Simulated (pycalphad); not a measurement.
Effect of Cu content in Y-Cu

CALPHAD calculation (pycalphad, COST 507 light-alloy database (1999)), 1 atm. The data set is of 1999 and partly superseded. Phase fractions are per mole of atoms.

One of these alloys has its liquidus at 1556 K, its solidus at 1070 K, and holds HCP_A3 0.59, CUY 0.41 at 800 K. Which?
(A) Y-5.08Cu (at.%)
(B) Y-40.6Cu (at.%)
(C) Y-10.15Cu (at.%)
(D) Y-20.3Cu (at.%)

D, Y-20.3Cu (at.%). The others: Y-5.08Cu (at.%), liquidus 1718, solidus 1070; Y-10.15Cu (at.%), liquidus 1669, solidus 1070; Y-40.6Cu (at.%), liquidus 1153, solidus 1070

Database names, with the compositions (at.%) that they take in these runs: CUY: Y 50 Cu 50. HCP_A3 is hcp.
